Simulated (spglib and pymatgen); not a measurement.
# AsPdS in P2₁3

```cif
data_As4Pd4S4
_chemical_formula_sum 'As4 Pd4 S4'
_space_group_name_H-M_alt 'P213'
_space_group_IT_number 198
_space_group_name_Hall 'P 2ac 2ab 3'
_cell_length_a 5.99319
_cell_length_b 5.99319
_cell_length_c 5.99319
_cell_angle_alpha 90.000
_cell_angle_beta 90.000
_cell_angle_gamma 90.000
loop_
_atom_site_label
_atom_site_type_symbol
_atom_site_symmetry_multiplicity
_atom_site_Wyckoff_symbol
_atom_site_fract_x
_atom_site_fract_y
_atom_site_fract_z
_atom_site_occupancy
As1 As 4 a 0.61193 0.61193 0.61193 1
Pd1 Pd 4 a 0.00076 0.00076 0.00076 1
S1 S 4 a 0.39397 0.39397 0.39397 1
```

### Question
Describe the stacking of atomic layers parallel to (111) and the surface mesh of an ideal cut.

### Answer
Surface mesh 8.476 Å × 8.476 Å, angle 120.0°, area 62.21 Å². The stacking repeats (up to a lateral shift) every 3.460 Å. Layers (atoms within 0.1 Å grouped), per mesh:

| layer | height (Å) | atoms | gap to next (Å) |
|---|---|---|---|
| 1 | 0.00 | As | 0.57 |
| 2 | 0.57 | Pd4 | 0.63 |
| 3 | 1.20 | S | 0.71 |
| 4 | 1.91 | As3 | 0.75 |
| 5 | 2.67 | S3 | 0.80 |

The structure is the DFT-relaxed one (GGA, GGA+U or r2SCAN) of Materials Project entry mp-10848. By spglib and pymatgen, symprec 0.01 Å.
